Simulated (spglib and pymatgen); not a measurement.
Here is the system:

```cif
data_Tl3Yb
_chemical_formula_sum 'Yb1 Tl3'
_space_group_name_H-M_alt 'P 1'
_space_group_IT_number 1
_cell_length_a 4.85954
_cell_length_b 4.85954
_cell_length_c 4.85954
_cell_angle_alpha 90.000
_cell_angle_beta 90.000
_cell_angle_gamma 90.000
loop_
_space_group_symop_operation_xyz
  'x, y, z'
loop_
_atom_site_label
_atom_site_type_symbol
_atom_site_fract_x
_atom_site_fract_y
_atom_site_fract_z
_atom_site_occupancy
Yb1 Yb 0.00000 0.00000 0.00000 1
Tl1 Tl 0.00000 0.50000 0.50000 1
Tl2 Tl 0.50000 0.00000 0.50000 1
Tl3 Tl 0.50000 0.50000 0.00000 1
```

Problem. Reduce this cell to its standard setting and name the space group.

Solution. Cubic, point group m-3m, Pearson symbol cP4, Cu3Au type structure; the primitive cell holds 4 atoms. Sites, in one of the equivalent choices of origin:

Space group Pm-3m (No. 221); a = b = c = 4.8595 Å, α = β = γ = 90.00°

```csv
atom,site,symmetry,x,y,z
Yb,1a,m-3m,0.0000,0.0000,0.0000
Tl,3c,4/mm.m,0.0000,0.5000,0.5000
```

Coordinates from mp-570164 of the Materials Project (computed, not measured). Analysis: spglib and pymatgen, 0.01 Å.
